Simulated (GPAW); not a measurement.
## Does Fe1 on Ir4 111 carry moments in GPAW?

Aim: find out whether Fe1 on Ir4 111 carries moments when they start parallel, and what they gain.

Calculated with GPAW 26.7.0; PBE; plane waves with GPAW's PAW setups, scalar-relativistic.

## Step 1: Set-up

The cell holds 5 atoms: 4 Ir and 1 Fe. Cell: a = 2.715 Å, b = 2.715 Å, c = 20.685 Å, α = 90.0°, β = 90.0°, γ = 120.0°. ideal sites on the substrate's mesh, layer spacings from atomic volumes, unrelaxed, 12 A of vacuum. Vacuum lies along c.

## Step 2: Start 1: ferro +

The parallel start comes first: it fits the smallest cell, keeps the most symmetry and shows whether parallel moments form.

order1.py

```python
import json
import numpy as np
from ase import Atoms
from ase.parallel import paropen, parprint
from gpaw import GPAW

atoms = Atoms(['Ir', 'Ir', 'Ir', 'Ir', 'Fe'],
    cell=[[2.714583, 0.0, 0.0],
         [-1.357291, 2.350898, 0.0],
         [0.0, 0.0, 20.68498]],
    scaled_positions=[[0.0, 0.0, 0.290066],
         [0.333333, 0.666667, 0.397258],
         [0.666667, 0.333333, 0.504451],
         [0.0, 0.0, 0.611643],
         [0.333333, 0.666667, 0.709934]],
    pbc=True,
    magmoms=[0.0, 0.0, 0.0, 0.0, 2.6])
atoms.calc = GPAW(mode={'name': 'pw', 'ecut': 450},
    xc='PBE',
    kpts={'size': (18, 18, 1), 'gamma': True},
    occupations={'name': 'fermi-dirac', 'width': 0.05},
    convergence={'density': 1e-05, 'energy': 1e-05},
    maxiter=200,
    mixer={'name': 'pulay', 'beta': 0.03, 'nmaxold': 8, 'weight': 100},
    symmetry={'tolerance': 1e-4},
    txt='order1.txt')
e = atoms.get_potential_energy(force_consistent=True)
res = {'free_energy': e, 'energy_sigma0': atoms.get_potential_energy(), 'fermi_energy': atoms.calc.get_fermi_level()}
res['moments'] = atoms.get_magnetic_moments().tolist()
res['total'] = atoms.get_magnetic_moment()
parprint('site moments (muB):', np.round(res['moments'], 3))
parprint(f"total moment: {res['total']:.3f} muB")
parprint(f'free energy: {e:.6f} eV')
atoms.calc.write('order1.gpw')
with paropen('results.json', 'w') as f:
    json.dump(res, f)
```

On the command line:

```bash
> OMP_NUM_THREADS=1 mpirun -n 4 gpaw python order1.py > order1.log
```

Numbers of over 12 decimals in the logs are rounded to 6 here.

The program printed:

```text
site moments (muB): [ 0.029  0.003 -0.106  0.05   2.681]
total moment: 2.747 muB
free energy: -44.570442 eV

--- order1.txt ---
Input parameters:
  mode=PW(ecut=450),
  convergence={'density': 1e-05, 'energy': 1e-05},
  kpts=MonkhorstPack(size=(18, 18, 1), gamma=True),
  maxiter=200,
  mixer=Pulay(name='pulay', nmaxold=8, beta=0.03, weight=100, sigma=0.015, g_ss=None),
  occupations=Occupations(name='fermi-dirac', width=0.05),
  symmetry=Symmetry(tolerance=0.0001),
  xc=XC(name='PBE')

Diagonalizing LCAO Hamiltonian
Converting LCAO to pw mode

        Fe

       Ir

           Ir

        Ir

       Ir

Atoms  # Å, Bohr magnetons
|   | symbol |         x |        y |         z |    initial magnetic moments |
|---|--------|-----------|----------|-----------|-----------------------------|
| 0 |     Ir |  0.000000 | 0.000000 |  6.000009 | ( 0.0000,  0.0000,  0.0000) |
| 1 |     Ir | -0.000001 | 1.567266 |  8.217274 | ( 0.0000,  0.0000,  0.0000) |
| 2 |     Ir |  1.357293 | 0.783632 | 10.434559 | ( 0.0000,  0.0000,  0.0000) |
| 3 |     Ir |  0.000000 | 0.000000 | 12.651823 | ( 0.0000,  0.0000,  0.0000) |
| 4 |     Fe | -0.000001 | 1.567266 | 14.684971 | ( 0.0000,  0.0000,  2.6000) |

Unit cell  # Å
| periodic |         x |        y |         z |   lengths |     angles |
|----------|-----------|----------|-----------|-----------|------------|
|      yes |  2.714583 | 0.000000 |  0.000000 |  2.714583 |  90.000000 |
|      yes | -1.357291 | 2.350898 |  0.000000 |  2.714583 |  90.000000 |
|      yes |  0.000000 | 0.000000 | 20.684980 | 20.684980 | 119.999989 |

Number of symmetries: 6

BZ-sampling:
  Number of BZ points: 324
  Number of IBZ points: 37

  Monkhorst-Pack size: [18, 18, 1]
  Monkhorst-Pack shift: [0.027778, 0.027778, 0.0]

K-points  # in reciprocal-cell coordinates
|     |                                coordinates |     weight |
|-----|--------------------------------------------|------------|
|   0 | ( -0.00000000,  -0.00000000,   0.00000000) | 0.00308642 |
|   1 | (  0.05555556,  -0.00000000,   0.00000000) | 0.01851852 |
|   2 | (  0.11111111,  -0.05555556,   0.00000000) | 0.01851852 |
|   3 | (  0.11111111,  -0.00000000,   0.00000000) | 0.01851852 |
|   4 | (  0.16666667,  -0.05555556,   0.00000000) | 0.03703704 |
|   5 | (  0.16666667,  -0.00000000,   0.00000000) | 0.01851852 |
|   6 | (  0.22222222,  -0.11111111,   0.00000000) | 0.01851852 |
|   7 | (  0.22222222,  -0.05555556,   0.00000000) | 0.03703704 |
|   8 | (  0.22222222,  -0.00000000,   0.00000000) | 0.01851852 |
|   9 | (  0.27777778,  -0.11111111,   0.00000000) | 0.03703704 |
| ... |                                            |            |
|  36 | (  0.50000000,   0.50000000,   0.00000000) | 0.00925926 |

Plane wave coefficients: 2903
Cutoff: 450.000000 eV

Spin-components: 2 (collinear spins)
Bands:           47
Projectors:      30
Spin-degeneracy: 1
Datatype:        complex128

Parallelization:
  kpt:    4
  domain: 1
  band:   1

Density:
  Valence electrons: 68.0
  Components: 2
  Grid points: [ 14  14 105]
  Charge: 0.0  # |e|

Potential:
  Grid points: [ 14  14 105]

species:
  Ir:
    name:    Iridium
    Z:       77.0
    valence: 15
    core:    62
    charge:  0.0  # [|e|]
    compensation charges:
      type: gauss
      rc: 0.40  # [Å]
      lmax: 2
    cutoffs:
      filter: 2.40  # [Å]
      core: 2.36  # [Å]
    projectors
    | kind |    occ | energy [eV] | rcut [Å] |
    |------|--------|-------------|----------|
    |   6s |  2.000 |      -6.307 |    1.296 |
    |   5p |  6.000 |     -54.741 |    1.328 |
    |   6p |  0.000 |      -1.224 |    1.328 |
    |   5d |  7.000 |      -7.169 |    1.286 |
    |    s |        |      20.905 |    1.296 |
    |    d |        |      20.043 |    1.286 |

    Using partial waves for Ir as LCAO basis

  Fe:
    name:    Iron
    Z:       26.0
    valence: 8
    core:    18
    charge:  0.0  # [|e|]
    compensation charges:
      type: gauss
      rc: 0.33  # [Å]
      lmax: 2
    cutoffs:
      filter: 2.06  # [Å]
      core: 2.67  # [Å]
    projectors
    | kind |    occ | energy [eV] | rcut [Å] |
    |------|--------|-------------|----------|
    |   4s |  2.000 |      -5.291 |    1.164 |
    |   4p |  0.000 |      -1.326 |    1.058 |
    |   3d |  6.000 |      -7.505 |    1.058 |
    |    s |        |      21.920 |    1.164 |
    |    p |        |      25.885 |    1.058 |
    |    d |        |      19.706 |    1.058 |

    Using partial waves for Fe as LCAO basis

Reference energy: -1972558.851942  # eV

eigensolver:
  PPCG
  Converge bands: occupied
  niter=2

density mixing:
  Pulay-Mixer
  Linear mixing parameters: 0.03
  Old densities: 8
  Fourier metric: weight=100, sigma=0.015

occupation numbers:
  Fermi-Dirac:
    width: 0.0500  # eV

poisson solver:
  ecut: 3600.000000  # eV

xc functional:
  name: PBE with 2 nearest neighbor stencil

convergence criteria:
- Maximum integral of absolute [dens]ity change: 1e-05 electrons / valence electron
- Maximum [total energy] change in last 3 cyles: 1e-05 eV / valence electron
- Maximum integral of absolute [eigenst]ate change: 4e-08 eV^2 / valence electron
maximum number of iterations: 200

SCF iterations
|iter     |      energy | eigst |  dens |  magmom |
|---------|-------------|-------|-------|---------|
|iter:   1|       0s |  -47.846261 | +0.23 |       |  +2.6018|
|iter:   2|       4s |  -62.908449 | -0.95 | -0.91 |  +2.5597|
|iter:   3|       8s |  -44.981329 | -1.36 | -0.70 |  +2.5482|
|iter:   4|      12s |  -45.143180 | -2.79 | -1.27 |  +2.5497|
|iter:   5|      16s |  -44.749478 | -2.48 | -1.24 |  +2.5394|
|iter:   6|      20s |  -44.555971 | -2.22 | -1.35 |  +2.5351|
|iter:   7|      24s |  -44.442056 | -2.23 | -1.44 |  +2.5316|
|iter:   8|      28s |  -44.433300 | -3.02 | -1.58 |  +2.5318|
|iter:   9|      33s |  -44.430758 | -2.84 | -1.62 |  +2.5372|
|iter:  10|      37s |  -44.458610 | -3.29 | -1.78 |  +2.5461|
[... 23 iterations left out ...]
|iter:  34|     128s |  -44.547716c| -7.76c| -4.33 |  +2.7467|
|iter:  35|     130s |  -44.547716c| -8.09c| -4.45 |  +2.7466|
|iter:  36|     132s |  -44.547714c| -7.85c| -4.49 |  +2.7465|
|iter:  37|     133s |  -44.547714c| -8.10c| -4.55 |  +2.7465|
|iter:  38|     135s |  -44.547714c| -8.12c| -4.59 |  +2.7466|
|iter:  39|     137s |  -44.547714c| -8.32c| -4.65 |  +2.7467|
|iter:  40|     139s |  -44.547713c| -8.52c| -4.71 |  +2.7467|
|iter:  41|     141s |  -44.547713c| -8.16c| -4.75 |  +2.7468|
|iter:  42|     143s |  -44.547712c| -8.59c| -4.99 |  +2.7469|
|iter:  43|     145s |  -44.547712c| -8.60c| -5.04c|  +2.7469|

Converged in 43 steps
Energy contributions relative to reference atoms: (reference = -1972558.851942)

Energy contributions:
  Kinetic:          24.906777
  Coulomb:         -22.615647
  Zero:             -0.818071
  External:          0.000000
  Xc:              -45.998041
  Entropy:          -0.045459
  Spinorbit:         0.000000
  ----------------------------
  Free energy:     -44.570442
  Extrapolated:    -44.547712

dipole moment: (-12.025714, -15.803101, 0.075942)  # |e|*Ang

Total magnetic moment: (0.000000, 0.000000, 2.746869)

Local magnetic moments
|        x |        y |         z |
|----------|----------|-----------|
| 0.000000 | 0.000000 |  0.029190 |  # Ir   0
| 0.000000 | 0.000000 |  0.003078 |  # Ir   1
| 0.000000 | 0.000000 | -0.105899 |  # Ir   2
| 0.000000 | 0.000000 |  0.050485 |  # Ir   3
| 0.000000 | 0.000000 |  2.681307 |  # Fe   4

Fermi level: 4.879
Eigenvalues  # (at kpt = [-0.000, -0.000, 0.000])
| band index |      eig [eV] | occ [0-1] |      eig [eV] | occ [0-1] |
|------------|---------------|-----------|---------------|-----------|
|          0 |       -45.199 |     1.000 |       -45.232 |     1.000 |
|        ... |               |           |               |           |
|         29 |         2.446 |     1.000 |         3.574 |     1.000 |
|         30 |         2.446 |     1.000 |         3.787 |     1.000 |
|         31 |         3.289 |     1.000 |         3.787 |     1.000 |
|         32 |         3.289 |     1.000 |         4.216 |     1.000 |
|         33 |         3.727 |     1.000 |         4.498 |     1.000 |
|         34 |         3.727 |     1.000 |         4.498 |     1.000 |
|         35 |         4.065 |     1.000 |         4.778 |     0.883 |
|         36 |         4.065 |     1.000 |         5.230 |     0.001 |
|         37 |         4.367 |     1.000 |         5.354 |     0.000 |
|         38 |         4.932 |     0.257 |         5.354 |     0.000 |
|         39 |         4.932 |     0.257 |         5.603 |     0.000 |
|         40 |         4.989 |     0.099 |         5.603 |     0.000 |
|         41 |         5.616 |     0.000 |         6.352 |     0.000 |
|         42 |         5.616 |     0.000 |         6.353 |     0.000 |
|         43 |         9.398 |     0.000 |         9.550 |     0.000 |
|         44 |        10.258 |     0.000 |        10.355 |     0.000 |
|        ... |               |           |               |           |
|         46 |        14.152 |     0.000 |        14.335 |     0.000 |

No gap
No difference between direct/indirect transitions
```

Elapsed: 2.6 min, on 4 MPI ranks of Arm Neoverse V2, shared host; peak memory 0.98 GiB; 10 min of CPU time.

Spin moment in the augmentation sphere by atom:

```tsv
atom	spin moment in the augmentation sphere (μB)
Ir1	0.03
Ir2	0.00
Ir3	-0.11
Ir4	0.05
Fe5	2.68
```

Numbers from this step:

* magnetization: 2.747 μB
* final state: ferromagnetic

After 43 cycles the largest moment stands at 2.68 μB.

## Step 3: Start 2: no spin polarisation

A run without seeds gives the energy of the state without moments.

nospin.py is the script of step 2 with these lines changed:

```diff
@@ -15,4 +15,3 @@
          [0.333333, 0.666667, 0.709934]],
-    pbc=True,
-    magmoms=[0.0, 0.0, 0.0, 0.0, 2.6])
+    pbc=True)
 atoms.calc = GPAW(mode={'name': 'pw', 'ecut': 450},
@@ -25,11 +24,7 @@
     symmetry={'tolerance': 1e-4},
-    txt='order1.txt')
+    txt='nospin.txt')
 e = atoms.get_potential_energy(force_consistent=True)
 res = {'free_energy': e, 'energy_sigma0': atoms.get_potential_energy(), 'fermi_energy': atoms.calc.get_fermi_level()}
-res['moments'] = atoms.get_magnetic_moments().tolist()
-res['total'] = atoms.get_magnetic_moment()
-parprint('site moments (muB):', np.round(res['moments'], 3))
-parprint(f"total moment: {res['total']:.3f} muB")
 parprint(f'free energy: {e:.6f} eV')
-atoms.calc.write('order1.gpw')
+atoms.calc.write('nospin.gpw')
 with paropen('results.json', 'w') as f:
```

On the command line:

```bash
> OMP_NUM_THREADS=1 mpirun -n 4 gpaw python nospin.py > nospin.log
```

The program printed:

```text
free energy: -44.061673 eV

--- nospin.txt ---
Input parameters:
  mode=PW(ecut=450),
  convergence={'density': 1e-05, 'energy': 1e-05},
  kpts=MonkhorstPack(size=(18, 18, 1), gamma=True),
  maxiter=200,
  mixer=Pulay(name='pulay', nmaxold=8, beta=0.03, weight=100, sigma=0.015, g_ss=None),
  occupations=Occupations(name='fermi-dirac', width=0.05),
  symmetry=Symmetry(tolerance=0.0001),
  xc=XC(name='PBE')

Diagonalizing LCAO Hamiltonian
Converting LCAO to pw mode

        Fe

       Ir

           Ir

        Ir

       Ir

Atoms  # Å, Bohr magnetons
|   | symbol |         x |        y |         z |    initial magnetic moments |
|---|--------|-----------|----------|-----------|-----------------------------|
| 0 |     Ir |  0.000000 | 0.000000 |  6.000009 | ( 0.0000,  0.0000,  0.0000) |
| 1 |     Ir | -0.000001 | 1.567266 |  8.217274 | ( 0.0000,  0.0000,  0.0000) |
| 2 |     Ir |  1.357293 | 0.783632 | 10.434559 | ( 0.0000,  0.0000,  0.0000) |
| 3 |     Ir |  0.000000 | 0.000000 | 12.651823 | ( 0.0000,  0.0000,  0.0000) |
| 4 |     Fe | -0.000001 | 1.567266 | 14.684971 | ( 0.0000,  0.0000,  0.0000) |

Unit cell  # Å
| periodic |         x |        y |         z |   lengths |     angles |
|----------|-----------|----------|-----------|-----------|------------|
|      yes |  2.714583 | 0.000000 |  0.000000 |  2.714583 |  90.000000 |
|      yes | -1.357291 | 2.350898 |  0.000000 |  2.714583 |  90.000000 |
|      yes |  0.000000 | 0.000000 | 20.684980 | 20.684980 | 119.999989 |

Number of symmetries: 6

BZ-sampling:
  Number of BZ points: 324
  Number of IBZ points: 37

  Monkhorst-Pack size: [18, 18, 1]
  Monkhorst-Pack shift: [0.027778, 0.027778, 0.0]

Plane wave coefficients: 2903
Cutoff: 450.000000 eV

Spin-components: 1 (collinear spins)
Bands:           45
Projectors:      30
Spin-degeneracy: 2
Datatype:        complex128

Parallelization:
  kpt:    4
  domain: 1
  band:   1

Density:
  Valence electrons: 68.0
  Components: 1
  Grid points: [ 14  14 105]
  Charge: 0.0  # |e|

Potential:
  Grid points: [ 14  14 105]

[... setups left out ...]
Reference energy: -1972558.851942  # eV

eigensolver:
  PPCG
  Converge bands: occupied
  niter=2

density mixing:
  Pulay-Mixer
  Linear mixing parameters: 0.03
  Old densities: 8
  Fourier metric: weight=100, sigma=0.015

occupation numbers:
  Fermi-Dirac:
    width: 0.0500  # eV

poisson solver:
  ecut: 3600.000000  # eV

xc functional:
  name: PBE with 2 nearest neighbor stencil

convergence criteria:
- Maximum integral of absolute [dens]ity change: 1e-05 electrons / valence electron
- Maximum [total energy] change in last 3 cyles: 1e-05 eV / valence electron
- Maximum integral of absolute [eigenst]ate change: 4e-08 eV^2 / valence electron
maximum number of iterations: 200

SCF iterations
|iter     |      energy | eigst |  dens |
|---------|-------------|-------|-------|
|iter:   1|       0s |  -49.006027 | +0.23 |       |
|iter:   2|       2s |  -71.392603 | -0.70 | -0.97 |
|iter:   3|       4s |  -44.719065 | -1.15 | -0.69 |
|iter:   4|       6s |  -44.965853 | -2.70 | -1.32 |
|iter:   5|       8s |  -44.504389 | -2.70 | -1.29 |
|iter:   6|      10s |  -44.260735 | -2.55 | -1.39 |
|iter:   7|      12s |  -44.154515 | -1.68 | -1.45 |
|iter:   8|      14s |  -44.042673 | -2.46 | -1.50 |
|iter:   9|      16s |  -44.054105 | -3.24 | -1.60 |
|iter:  10|      18s |  -43.972805 | -2.80 | -1.60 |
[... 14 iterations left out ...]
|iter:  25|      48s |  -44.028407c| -6.76 | -3.98 |
|iter:  26|      50s |  -44.028423c| -5.99 | -4.02 |
|iter:  27|      52s |  -44.028426c| -7.03 | -4.32 |
|iter:  28|      54s |  -44.028426c| -7.53c| -4.37 |
|iter:  29|      55s |  -44.028426c| -7.49c| -4.43 |
|iter:  30|      57s |  -44.028426c| -7.73c| -4.57 |
|iter:  31|      58s |  -44.028426c| -8.28c| -4.69 |
|iter:  32|      59s |  -44.028426c| -8.05c| -4.74 |
|iter:  33|      60s |  -44.028426c| -7.46c| -4.82 |
|iter:  34|      61s |  -44.028427c| -7.73c| -5.00c|

Converged in 34 steps
Energy contributions relative to reference atoms: (reference = -1972558.851942)

Energy contributions:
  Kinetic:          11.949208
  Coulomb:         -12.003561
  Zero:             -0.790767
  External:          0.000000
  Xc:              -43.150060
  Entropy:          -0.066493
  Spinorbit:         0.000000
  ----------------------------
  Free energy:     -44.061673
  Extrapolated:    -44.028427

dipole moment: (-12.015106, -15.823181, 0.047790)  # |e|*Ang

Fermi level: 4.755
Eigenvalues  # (at kpt = [-0.000, -0.000, 0.000])
| band index |      eig [eV] | occ [0-2] |
|------------|---------------|-----------|
|          0 |       -45.309 |     2.000 |
|        ... |               |           |
|         30 |         3.406 |     2.000 |
|         31 |         3.641 |     2.000 |
|         32 |         3.641 |     2.000 |
|         33 |         4.138 |     2.000 |
|         34 |         4.138 |     2.000 |
|         35 |         4.437 |     1.997 |
|         36 |         4.470 |     1.993 |
|         37 |         4.470 |     1.993 |
|         38 |         5.108 |     0.002 |
|         39 |         5.108 |     0.002 |
|         40 |         5.112 |     0.002 |
|         41 |         5.596 |     0.000 |
|         42 |         5.596 |     0.000 |
|         43 |         9.531 |     0.000 |
|         44 |        10.315 |     0.000 |

No gap
No difference between direct/indirect transitions
```

The job ended after 66 s (4 MPI ranks; peak memory 0.85 GiB).

Numbers from this step:

| Item | Value |
| --- | --- |
| final state | non-magnetic (no spin polarisation) |

It lies 509 meV a seeded atom over the first start.

## Step 4: The states side by side

These are free energies at a smearing of 0.05 eV, so its entropy term is in the differences. They are divided by the number of seeded atoms, so that cells of unlike size compare.

Orders:

```tsv
start	final state	typed order kept	energy over the lowest (meV a seeded atom)	largest site moment (μB)	net moment (μB a primitive cell)	mesh matched	CPU time (s)
ferro +	ferromagnetic	yes	0	2.681	2.747	yes	613.4
no spin polarisation	non-magnetic	-	508.8	0	0	yes	264
```

## Step 5: What came out

* lower run: with moments
* largest site moment: 2.68 μB
* energy gained by spin polarisation: 509 meV a seeded atom

The crystal holds moments, up to 2.68 μB, and gains 509 meV a seeded atom by them. No antiferromagnetic order was tried, so the session says nothing on how the moments order.

[Logs and program files are shortened in this print: banners, set-up blocks, solver, clock and traceback lines can be left out without a mark of their own.]

[Logs are printed without paths, hosts, clocks, repeated set-up lines and the standing remarks that a program may print on its own settings, such as how far it seeks lower states.]

[Hosts, paths, dates, database ids (printed as entryN), source tags and the programs' standing remarks are cut or masked in the printed files.]

[Where a cell is said to come from a database of computed structures, the database is the Materials Project.]
